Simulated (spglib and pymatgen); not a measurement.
# Mn₆PtRh: one structure

The cell below is in an arbitrary setting: basis, origin, orientation and order of atoms are not standard.

```yaml
crystal:
  lattice:
    - [3.85482, 0.00000, -7.66011]
    - [3.85482, -3.85482, 0.00000]
    - [0.00000, 0.00000, -7.66011]
  atoms:
    - { symbol: Mn, position: [0.83434, 0.58567, 0.76916] }
    - { symbol: Mn, position: [0.83434, 0.08567, 0.27526] }
    - { symbol: Mn, position: [0.33434, 0.08567, 0.52221] }
    - { symbol: Mn, position: [0.83434, 0.08567, 0.76916] }
    - { symbol: Mn, position: [0.83434, 0.58567, 0.27526] }
    - { symbol: Mn, position: [0.33434, 0.08567, 0.02221] }
    - { symbol: Pt, position: [0.33434, 0.58567, 0.52221] }
    - { symbol: Rh, position: [0.33434, 0.58567, 0.02221] }
```

Q: Reduce this cell to its standard setting and name the space group.

A: Tetragonal, point group 4/mmm, Pearson symbol tP8; the primitive cell holds 8 atoms. Sites, in one of the equivalent choices of origin:

Space group P4/mmm (No. 123); a = 3.8548 Å, b = 3.8548 Å, c = 7.6601 Å, α = 90.00°, β = 90.00°, γ = 90.00°

```
atom  site  symmetry       x       y       z
----  ----  --------  ------  ------  ------
Mn      1c     4/mmm  0.5000  0.5000  0.0000
Mn      1d     4/mmm  0.5000  0.5000  0.5000
Mn      4i      2mm.  0.0000  0.5000  0.2530
Rh      1b     4/mmm  0.0000  0.0000  0.5000
Pt      1a     4/mmm  0.0000  0.0000  0.0000
```

Coordinates from mp-1221683 of the Materials Project (computed, not measured). By spglib and pymatgen, symprec 0.01 Å.
